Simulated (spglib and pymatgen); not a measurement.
Space group Imma (No. 74); a = 7.4434 Å, b = 7.6050 Å, c = 10.6756 Å, α = 90.00°, β = 90.00°, γ = 90.00°

```csv
atom,site,symmetry,x,y,z
Cs,4e,mm2,0.0000,0.2500,0.6235
V,4a,2/m..,0.0000,0.0000,0.0000
Zn,4c,.2/m.,0.2500,0.2500,0.2500
F,4e,mm2,0.0000,0.7500,0.0672
F,4e,mm2,0.0000,0.2500,0.3201
F,16j,1,0.1889,0.0512,0.1209
```

Generate every atomic position in the conventional cell.

36 atoms, in fractional coordinates:

| atom | x | y | z |
|---|---|---|---|
| Cs | 0.0000 | 0.2500 | 0.6235 |
| Cs | 0.0000 | 0.7500 | 0.3765 |
| Cs | 0.5000 | 0.2500 | 0.8765 |
| Cs | 0.5000 | 0.7500 | 0.1235 |
| V | 0.0000 | 0.0000 | 0.0000 |
| V | 0.0000 | 0.5000 | 0.0000 |
| V | 0.5000 | 0.0000 | 0.5000 |
| V | 0.5000 | 0.5000 | 0.5000 |
| Zn | 0.2500 | 0.2500 | 0.2500 |
| Zn | 0.2500 | 0.7500 | 0.7500 |
| Zn | 0.7500 | 0.2500 | 0.2500 |
| Zn | 0.7500 | 0.7500 | 0.7500 |
| F | 0.0000 | 0.2500 | 0.9328 |
| F | 0.0000 | 0.7500 | 0.0672 |
| F | 0.5000 | 0.2500 | 0.5672 |
| F | 0.5000 | 0.7500 | 0.4328 |
| F | 0.0000 | 0.2500 | 0.3201 |
| F | 0.0000 | 0.7500 | 0.6799 |
| F | 0.5000 | 0.2500 | 0.1799 |
| F | 0.5000 | 0.7500 | 0.8201 |
| F | 0.1889 | 0.0512 | 0.1209 |
| F | 0.1889 | 0.4488 | 0.1209 |
| F | 0.1889 | 0.5512 | 0.8791 |
| F | 0.1889 | 0.9488 | 0.8791 |
| F | 0.3111 | 0.0512 | 0.3791 |
| F | 0.3111 | 0.4488 | 0.3791 |
| F | 0.3111 | 0.5512 | 0.6209 |
| F | 0.3111 | 0.9488 | 0.6209 |
| F | 0.6889 | 0.0512 | 0.3791 |
| F | 0.6889 | 0.4488 | 0.3791 |
| F | 0.6889 | 0.5512 | 0.6209 |
| F | 0.6889 | 0.9488 | 0.6209 |
| F | 0.8111 | 0.0512 | 0.1209 |
| F | 0.8111 | 0.4488 | 0.1209 |
| F | 0.8111 | 0.5512 | 0.8791 |
| F | 0.8111 | 0.9488 | 0.8791 |

The structure is the DFT-relaxed one (GGA, GGA+U or r2SCAN) of Materials Project entry mp-1225824. Analysis: spglib and pymatgen, 0.01 Å.
